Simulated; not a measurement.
**Several settings converged on TiC (I4mm, 2 atoms in the cell)**

```yaml
crystal:
  lattice:
    - [0.00000, 2.15850, 2.15850]
    - [2.15850, 0.00000, 2.15850]
    - [2.15850, 2.15850, 0.00000]
  atoms:
    - { symbol: Ti, position: [0.01158, 0.01158, 0.98842] }
    - { symbol: C, position: [0.50000, 0.50000, 0.50000] }
```

Base method: PBE, PAW files (plane waves).

Base settings: basis.ecutwfc = 420 eV; kpoints.mp_grid.grid = 13 13 13; hamiltonian.xc = pbe; hamiltonian.pseudopotentials = {kind: paw} (the program's default PAW files); scf.occupations.method = fermi_dirac; scf.occupations.width = 0.1 eV.

The count of work is k-points × plane waves × bands × iterations; it is no time. 

**The cutoff for other potential files**

Level: DFT, PBE, plane waves, harder PAW files (source: dft).

In this ladder: hamiltonian.pseudopotentials = {kind: paw, source: dft}.

The second cell is the first with its lattice scaled by 0.98.

The mesh stays at the base's, so the ladder's end is converged at best in this setting alone.

The first pressure column holds the program's estimate of the finite-basis (Pulay) stress, which hides part of the cutoff error; the other is without it.

Only quantities that move along the ladder and can be compared are tabulated.

| basis.ecutwfc | free energy less the last step's (meV/atom) | energy of the compressed cell less the first (meV/atom) | pressure (GPa) | pressure without the Pulay estimate (GPa) | largest difference of a force vector from the last step's (eV/Å) | count of work / last |
|---|---|---|---|---|---|---|
| 370 eV | 701.81 | 32.43 | -1.24 | -54.06 | 0.149 | 0.11 |
| 450 eV | 153.48 | 41.26 | 2.87 | -12.18 | 0.037 | 0.13 |
| 575 eV | 9.33 | 43.32 | 3.21 | 1.89 | 0.002 | 0.20 |
| 695 eV | 0.68 | 43.10 | 3.14 | 3.05 | 0.000 | 0.28 |
| 820 eV | 0.27 | 43.11 | 3.14 | 3.14 | 0.000 | 0.35 |
| 985 eV | 0.16 | 43.11 | 3.14 | 3.14 | 0.000 | 0.46 |
| 1230 eV | 0.07 | 43.10 | 3.14 | 3.14 | 0.000 | 0.65 |
| 1640 eV | 0.00 | 43.10 | 3.14 | 3.14 | 0.000 | 1.0 |

Coarsest basis.ecutwfc that holds the forces within 0.01 eV/Å of the last step, with all finer ones: 575 eV, at 0.20 of the last step's count of work; the step before is off by 0.037 eV/Å.

Coarsest basis.ecutwfc that holds the pressure within 0.2 GPa of the last step, with all finer ones: 575 eV, at 0.20 of the last step's count of work; the step before is off by 0.27 GPa.

Coarsest basis.ecutwfc that holds the pressure without the Pulay estimate within 1 GPa of the last step, with all finer ones: 695 eV, at 0.28 of the last step's count of work; the step before is off by 1.2 GPa.

The energy difference between the two cells stays within 1 meV/atom of the last step's from 575 eV on, the total only from 695 eV on: much of the error is common to both cells and cancels.

At the lowest cutoff the pressure without the Pulay estimate lies 57.2 GPa under the last step's, the usual sign of Pulay stress in an incomplete plane-wave basis.

**The cutoff for other potential files**

Level: DFT, PBE, plane waves, norm-conserving files (source: dft).

In this ladder: hamiltonian.pseudopotentials = {kind: nc, source: dft}.

The second cell is the first with its lattice scaled by 0.98.

The mesh stays at the base's, so the ladder's end is converged at best in this setting alone.

The first pressure column holds the program's estimate of the finite-basis (Pulay) stress, which hides part of the cutoff error; the other is without it.

Only quantities that move along the ladder and can be compared are tabulated.

```csv
basis.ecutwfc,free energy less the last step's (meV/atom),energy of the compressed cell less the first (meV/atom),pressure (GPa),pressure without the Pulay estimate (GPa),largest difference of a force vector from the last step's (eV/Å),count of work / last
520 eV,2773.23,75.04,8.81,-115.01,0.076,0.093
635 eV,986.81,59.56,6.13,-64.13,0.139,0.14
810 eV,124.38,44.85,4.09,-12.18,0.011,0.19
980 eV,5.80,42.99,3.07,1.93,0.001,0.28
1155 eV,0.54,43.15,3.15,3.13,0.000,0.36
1385 eV,0.31,43.14,3.15,3.14,0.000,0.48
1730 eV,0.15,43.14,3.15,3.14,0.000,0.65
2310 eV,0.00,43.13,3.14,3.14,0.000,1.0
```

Coarsest basis.ecutwfc that holds the free energy within 2 meV/atom of the last step, with all finer ones: 1155 eV, at 0.36 of the last step's count of work; the step before is off by 5.8 meV/atom.

Coarsest basis.ecutwfc that holds the pressure without the Pulay estimate within 1 GPa of the last step, with all finer ones: 1155 eV, at 0.36 of the last step's count of work; the step before is off by 1.2 GPa.

Coarsest basis.ecutwfc that holds the forces within 0.02 eV/Å of the last step, with all finer ones: 810 eV, at 0.19 of the last step's count of work; the step before is off by 0.14 eV/Å.

The energy difference between the two cells stays within 1 meV/atom of the last step's from 980 eV on, the total only from 1155 eV on: much of the error is common to both cells and cancels.

At the lowest cutoff the pressure without the Pulay estimate lies 118 GPa under the last step's, the usual sign of Pulay stress in an incomplete plane-wave basis.

**The relaxed cell against the cutoff**

On TiC (Fm-3m, 2 atoms in the cell): atoms on their sites.

In this ladder: relax = cell and atoms.

The mesh stays at the base's, so the ladder's end is converged at best in this setting alone.

Only quantities that move along the ladder and can be compared are tabulated.

```csv
basis.ecutwfc,relaxed volume (Å³/atom),relaxation steps
250 eV,9.972,13
295 eV,10.204,9
355 eV,10.167,6
420 eV,10.166,4
505 eV,10.165,4
630 eV,10.164,4
840 eV,10.164,4
```

Coarsest basis.ecutwfc that holds the relaxed volume within 0.01 Å³/atom of the last step, with all finer ones: 355 eV; the step before is off by 0.040 Å³/atom.

At the lowest cutoff the cell relaxes to a volume 1.9 % smaller than at the highest. The program relaxes on a stress corrected for the finite basis.

On the base run: the starting cell has typed, rounded lattice constants, without a prior relaxation at this level. Its lattice was rescaled by up to half a per cent. One atom was moved a little off its site on purpose. Spin polarisation is off.

Left out of this page: 1 run of the series failed or unconverged.

Keys are those of the program.
